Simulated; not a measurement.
DFT, PBEsol, plane waves, the program's default PAW files: ZrSe2, atoms displaced (from the phase in space group 164, mp-2076), 3 atoms. Basis and mesh were picked for this test and aren't claimed converged.

```yaml
cell: 3.81, 3.81, 6.40 Å; 90, 90, 120°
distance_to_the_nearest_atom: 2.65 to 2.69 Å
task: single point
k mesh: 8×8×4
hamiltonian.xc: pbesol
kind_of_files: paw
scf.occupations.method: fermi_dirac
scf.occupations.width: 0.05 eV
output.forces: true
binding of workers (--pin): off
k-point pools (--kpoint-pools): 1
memory maximum (--max-ram): 8GiB
accuracy: medium (default)
basis.precision: auto (default)
basis.xc_grid: 2 (default)
scf.mixing.algorithm: auto (default)
scf.mixing.preconditioner: auto (default)
scf.convergence.dr2_threshold: 1e-07 (default)
scf.lower_state_search: light (default)
k-points after symmetry: 132
bands_at_the_start: 26
electrons: 44
plane waves at Γ: 1581
cutoff (eV): 420
FFT grid: 27×27×45
symmetry_operations: 1
```

One run each.

All on 4 threads. Base settings, kept where nothing else is said: scf.eigensolver.kind = auto (default), scf.eigensolver.mixed_precision = false (default), scf.eigensolver.cushion = auto (default), scf.eigensolver.full_accuracy = false (default), scf.algorithm = auto (default) (scf.eigensolver.max_subspace_factor, scf.eigensolver.real_solve not set). The settings tried:
- scf.eigensolver.full_accuracy = true
- scf.eigensolver.kind = davidson, scf.eigensolver.mixed_precision = true
- scf.eigensolver.kind = davidson, scf.eigensolver.cushion = true
- scf.eigensolver.kind = davidson
- scf.eigensolver.real_solve = false
- scf.algorithm = direct_min
- scf.algorithm = density_mixing
- scf.eigensolver.mixed_precision = true
- scf.eigensolver.kind = davidson, scf.eigensolver.max_subspace_factor = 2
- the base settings
- scf.eigensolver.kind = davidson, scf.eigensolver.max_subspace_factor = 6

Which settings need the fewest applications of H to a band, which the most, and do any fail to converge?

Fewest applications of H to a band, with those close behind: scf.eigensolver.real_solve = false (52809); the base settings (52905); scf.algorithm = density_mixing (52905). Most among those that reach the base run's result: scf.algorithm = direct_min (187644). All converged.

```json
[
 {"setting": "scf.eigensolver.real_solve = false", "applications of H to a band": "52809", "SCF iterations (all cycles of the run, searches included)": "7", "end": "converged"},
 {"setting": "the base settings", "applications of H to a band": "52905", "SCF iterations (all cycles of the run, searches included)": "7", "end": "converged"},
 {"setting": "scf.algorithm = density_mixing", "applications of H to a band": "52905", "SCF iterations (all cycles of the run, searches included)": "7", "end": "converged"},
 {"setting": "scf.eigensolver.kind = davidson, scf.eigensolver.mixed_precision = true", "applications of H to a band": "78886", "SCF iterations (all cycles of the run, searches included)": "7", "end": "converged"},
 {"setting": "scf.eigensolver.mixed_precision = true", "applications of H to a band": "78886", "SCF iterations (all cycles of the run, searches included)": "7", "end": "converged"},
 {"setting": "scf.eigensolver.kind = davidson", "applications of H to a band": "78961", "SCF iterations (all cycles of the run, searches included)": "7", "end": "converged"},
 {"setting": "scf.eigensolver.kind = davidson, scf.eigensolver.max_subspace_factor = 6", "applications of H to a band": "78961", "SCF iterations (all cycles of the run, searches included)": "7", "end": "converged"},
 {"setting": "scf.eigensolver.kind = davidson, scf.eigensolver.cushion = true", "applications of H to a band": "84214", "SCF iterations (all cycles of the run, searches included)": "7", "end": "converged"},
 {"setting": "scf.eigensolver.kind = davidson, scf.eigensolver.max_subspace_factor = 2", "applications of H to a band": "103046", "SCF iterations (all cycles of the run, searches included)": "8", "end": "converged"},
 {"setting": "scf.eigensolver.full_accuracy = true", "applications of H to a band": "123791", "SCF iterations (all cycles of the run, searches included)": "7", "end": "converged"},
 {"setting": "scf.algorithm = direct_min", "applications of H to a band": "187644", "SCF iterations (all cycles of the run, searches included)": "6", "end": "converged"}
]
```

An iteration's cost differs between solvers, so these counts don't give the time.

Keys are those of the program.
